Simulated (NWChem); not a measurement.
Species: C2H5FTe; SMILES C([Te]F)C

```xyz
9

Te     0.2297    -0.5989     0.0463
F     -1.7005    -0.3644    -0.1390
C      0.6044     1.4510    -0.4966
C     -0.1895     2.4266     0.3483
H      0.3683     1.5391    -1.5667
H      1.6947     1.5745    -0.3834
H      0.1158     2.3907     1.4045
H     -1.2632     2.1934     0.2983
H     -0.0468     3.4566    -0.0181
```
Atoms are numbered in this order, from 1.

Results from NWChem. Medium grid unless said otherwise, to which SCAN and Minnesota functionals are sensitive. Geometry: optimised at PBE0/def2-SVP. def2 effective core potentials on Te; no spin-orbit coupling.

Question: Order these by “dipole (D)”, lowest first: Hartree-Fock/def2-SVP; OLYP/def2-SVP; B3LYP/def2-SVP; MN15/def2-SVP.

Answer: OLYP/def2-SVP (2.52), B3LYP/def2-SVP (2.71), MN15/def2-SVP (2.80), Hartree-Fock/def2-SVP (3.32)
